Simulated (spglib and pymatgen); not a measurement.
An unreduced description of a crystal follows.

```yaml
crystal:
  lattice:
    - [0.00000, 6.22340, 0.00000]
    - [-9.84582, 3.11170, 7.07662]
    - [6.41466, 3.11170, 0.00000]
  atoms:
    - { symbol: Mo, position: [0.17411, 0.79791, 0.31421] }
    - { symbol: Mo, position: [0.37741, 0.24435, 0.46117] }
    - { symbol: O, position: [0.22873, 0.94194, 0.52446] }
    - { symbol: O, position: [0.22302, 0.66651, 0.34779] }
    - { symbol: O, position: [0.47378, 0.64943, 0.86335] }
    - { symbol: O, position: [0.32850, 0.37575, 0.42759] }
    - { symbol: O, position: [0.76521, 0.94194, 0.52446] }
    - { symbol: O, position: [0.07774, 0.39283, 0.91203] }
    - { symbol: O, position: [0.78631, 0.10032, 0.25092] }
    - { symbol: O, position: [0.32279, 0.10032, 0.25092] }
    - { symbol: Rb, position: [0.67699, 0.27460, 0.83176] }
    - { symbol: Rb, position: [0.52583, 0.78306, 0.62562] }
    - { symbol: Rb, position: [0.02569, 0.25920, 0.14976] }
    - { symbol: Rb, position: [0.87453, 0.76766, 0.94362] }
```

**Question.** What is the symmetry of this crystal? Give space group, standard cell and sites.

**Answer.** Monoclinic, point group 2/m, Pearson symbol mS28; the primitive cell holds 14 atoms. Sites, in one of the equivalent choices of origin:

Space group C2/m (No. 12); a = 12.8293 Å, b = 6.2234 Å, c = 7.8646 Å, α = γ = 90.00°, β = 115.87°

```
atom  site  symmetry       x       y       z
----  ----  --------  ------  ------  ------
Rb      4i         m  0.1547  0.0000  0.7465
Rb      4i         m  0.0120  0.5000  0.2381
Mo      4i         m  0.1751  0.0000  0.2232
O       8j         1  0.1420  0.2318  0.0792
O       4i         m  0.3263  0.0000  0.3717
O       4i         m  0.0926  0.0000  0.3546
```

Coordinates from mp-19212 of the Materials Project (computed, not measured). Worked out with spglib and pymatgen to 0.01 Å.
